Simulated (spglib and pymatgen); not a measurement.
Space group Pnma (No. 62); a = 13.4006 Å, b = 9.2280 Å, c = 8.4862 Å, α = β = γ = 90.00°

```csv
atom,site,symmetry,x,y,z
K,8d,1,0.1721,0.0048,0.9435
Pr,4c,.m.,0.0067,0.2500,0.4205
Br,4c,.m.,0.0069,0.2500,0.0686
Br,8d,1,0.0776,0.5455,0.3305
Br,4c,.m.,0.2917,0.2500,0.1632
Br,4c,.m.,0.1839,0.2500,0.6279
```

Task: Which lines does a powder of this crystal give with Mo Kα radiation (λ = 0.71073 Å)?

Result: Simulated powder pattern, Mo Kα, λ = 0.71073 Å (kinematic, ideal powder, no thermal factors, no anomalous dispersion; the 30 strongest lines at most, above 1 %, up to 2θ = 45°):

| 2θ (°) | d (Å) | I/Imax (%) | hkl |
|---|---|---|---|
| 5.68 | 7.169 | 77 | (101) |
| 6.08 | 6.700 | 49 | (200) |
| 6.52 | 6.246 | 22 | (011) |
| 8.83 | 4.614 | 30 | (020) |
| 11.76 | 3.468 | 49 | (221) |
| 13.10 | 3.116 | 78 | (401) |
| 13.27 | 3.076 | 40 | (302) |
| 13.42 | 3.042 | 100 | (122) |
| 13.60 | 3.002 | 23 | (321) |
| 13.83 | 2.952 | 37 | (411) |
| 14.12 | 2.892 | 36 | (031) |
| 14.42 | 2.831 | 79 | (222) |
| 14.75 | 2.768 | 32 | (103) |
| 15.06 | 2.711 | 69 | (420) |
| 15.10 | 2.705 | 18 | (013) |
| 15.38 | 2.655 | 23 | (231) |
| 16.29 | 2.508 | 64 | (213) |
| 16.69 | 2.449 | 16 | (132) |
| 17.72 | 2.307 | 57 | (040) |
| 18.29 | 2.236 | 41 | (521) |
| 19.44 | 2.104 | 31 | (413) |
| 20.36 | 2.010 | 31 | (620) |
| 20.59 | 1.988 | 31 | (233) |
| 20.72 | 1.976 | 18 | (602) |
| 22.10 | 1.854 | 20 | (441) |
| 22.87 | 1.793 | 21 | (523)+(404) |
| 23.19 | 1.768 | 19 | (433) |
| 26.51 | 1.550 | 16 | (225) |
| 27.29 | 1.506 | 16 | (253) |
| 31.10 | 1.326 | 23 | (226) |

Structure: Materials Project mp-28276, relaxed with DFT. (spglib and pymatgen; tolerance 0.01 Å.)
